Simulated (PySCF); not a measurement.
Gas-phase reaction: TiCl₂(OH)₂ + 2 ClO → TiCl₃OH + HOCl + O₂

Computed with PySCF and rigid-rotor harmonic-oscillator thermochemistry at 1 bar. † marks an energy on the PBE0/def2-TZVP geometry and frequencies. Open shells (unrestricted): ClO (multiplicity 2), O₂ (multiplicity 3); the rest are closed-shell singlets. Spin-orbit splitting is ignored; it lowers the true energy and changes the entropy of ClO. B3LYP is the form with VWN-RPA correlation. TiCl₂(OH)₂, TiCl₃OH: computed as isolated molecules; such fragments, hydroxides, amides, oligomers or adducts are transient or little studied in the gas.

PBE0/def2-SVP† gives ΔH°(298 K) = -200 kJ.

Question: What do LDA/def2-TZVP†, B3LYP/def2-TZVP†, r2SCAN/def2-TZVP† give?

Answer: LDA/def2-TZVP†: -151 kJ; B3LYP/def2-TZVP†: -138 kJ; r2SCAN/def2-TZVP†: -150 kJ. For scale, ΔH°(298 K) is -200 kJ at this level, -150 kJ at ωB97M-V/def2-TZVP†, and runs from -200 to -29 kJ over the 14 levels computed.
